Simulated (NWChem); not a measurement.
Isomers of C2H7NSi, singlet, each optimised at B3LYP/6-31G* with NWChem, gas phase unless a solvent is named. Flexible species stand in one conformer each, which need not be the lowest. Pople sets run with spherical d functions. Low-valent species are run as closed-shell singlets; no triplet was tried in these runs. Relative energies count from the lowest isomer at each level and are electronic, without zero-point energy, on those geometries.

A: C/N=C\[SiH3]
B: C/C=N\[SiH3]
C: C1[SiH2]CN1
D: CN([SiH])C

```
quantity                                                          A     B     C     D
-------------------------------------------------------------  ----  ----  ----  ----
relative energy, B3LYP/6-31G* (kcal/mol)                       18.7   0.0  24.4  10.6
relative energy, PBE/def2-TZVP (kcal/mol)                      18.9   0.0  19.0  12.2
relative energy, B3LYP/def2-TZVP (kcal/mol)                    21.0   0.0  24.5  14.9
SMD solvation free energy in toluene, B3LYP/6-31G* (kcal/mol)  -1.6  -2.6  -2.2  -3.2
```
